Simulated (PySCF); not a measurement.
Gas-phase reaction: 3 (CH₃)₂Si + CH₄ ⇌ 3 H₂CSiH₂ + C₄H₁₀ (isobutane)

Computed with PySCF and rigid-rotor harmonic-oscillator thermochemistry at 1 bar. † marks an energy on the PBE0/def2-TZVP geometry and frequencies; other levels use their own. CCSD(T) freezes the core. 6-31G* has spherical d functions here. All species are closed-shell singlets. B3LYP is the form with VWN-RPA correlation. No R ln 2 is added for the mirror-image form of (CH₃)₂Si. (CH₃)₂Si, H₂CSiH₂: computed as isolated molecules; such fragments, hydroxides, amides, oligomers or adducts are transient or little studied in the gas. CCSD(T) isn't extrapolated to the basis-set limit. The harmonic model lacks anharmonicity and excited electronic states, which grow with temperature; levels with a mode under 35 cm⁻¹ are left out. Internal rotation in (CH₃)₂Si, C₄H₁₀ (isobutane) is treated as a harmonic vibration of one conformer, which makes the entropy rough.

ΔH° and ΔS° at 298 K: B3LYP/6-31G* 92 kJ, -56 J/K; B3LYP/def2-TZVP† 82 kJ, -49 J/K; CCSD(T)/def2-SVP† 52 kJ, -49 J/K; HF/def2-TZVP† 106 kJ, -49 J/K.

Question: With the heat capacities included, give log10 K (1 bar) at 600, 1000, 1200, 1800, 2000 K from B3LYP/6-31G*, B3LYP/def2-TZVP†, CCSD(T)/def2-SVP†, HF/def2-TZVP†.

Answer: 
```json
[
 {"T (K)": "600", "B3LYP/6-31G*": "-11.1", "B3LYP/def2-TZVP†": "-9.9", "CCSD(T)/def2-SVP†": "-7.2", "HF/def2-TZVP†": "-12.0"},
 {"T (K)": "1000", "B3LYP/6-31G*": "-7.9", "B3LYP/def2-TZVP†": "-7.1", "CCSD(T)/def2-SVP†": "-5.4", "HF/def2-TZVP†": "-8.3"},
 {"T (K)": "1200", "B3LYP/6-31G*": "-7.0", "B3LYP/def2-TZVP†": "-6.3", "CCSD(T)/def2-SVP†": "-5.0", "HF/def2-TZVP†": "-7.4"},
 {"T (K)": "1800", "B3LYP/6-31G*": "-5.6", "B3LYP/def2-TZVP†": "-5.1", "CCSD(T)/def2-SVP†": "-4.2", "HF/def2-TZVP†": "-5.8"},
 {"T (K)": "2000", "B3LYP/6-31G*": "-5.3", "B3LYP/def2-TZVP†": "-4.8", "CCSD(T)/def2-SVP†": "-4.0", "HF/def2-TZVP†": "-5.4"}
]
```
